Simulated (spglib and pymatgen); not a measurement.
Simulated powder pattern, Co Kα, λ = 1.79026 Å (kinematic, ideal powder, no thermal factors, no anomalous dispersion; the 14 strongest lines at most, above 1 %, up to 2θ = 90°):

```csv
2θ (°),I/Imax (%)
29.36,15
32.47,31
38.14,100
40.51,15
43.99,30
50.15,12
52.19,18
55.72,13
56.30,14
67.98,8.6
74.08,12
76.97,13
82.70,8.7
84.59,9.6
```

Problem. Pick the candidate that matches the pattern.
(A) GaAg3, P-6m2 (No. 187), a = b = 2.9379 Å, c = 9.1161 Å, α = β = 90.00°, γ = 120.00°
(B) Ag2S, Cmc2₁ (No. 36), a = 4.7801 Å, b = 7.0640 Å, c = 7.5894 Å, α = β = γ = 90.00°
(C) MoS2, P-3m1 (No. 164), a = b = 3.1845 Å, c = 21.6705 Å, α = β = 90.00°, γ = 120.00°
(D) TaS2, Cmcm (No. 63), a = 3.3394 Å, b = 5.7842 Å, c = 23.4846 Å, α = β = γ = 90.00°

Solution. B, Ag2S, Cmc2₁ (No. 36), a = 4.7801 Å, b = 7.0640 Å, c = 7.5894 Å, α = β = γ = 90.00°

Other candidates: GaAg3, DFT-relaxed, Materials Project mp-1224795; MoS2, DFT-relaxed, Materials Project mp-1023939; TaS2, DFT-relaxed, Materials Project mp-1217915.

Structure: Materials Project mp-32669, relaxed with DFT. Worked out with spglib and pymatgen to 0.01 Å.
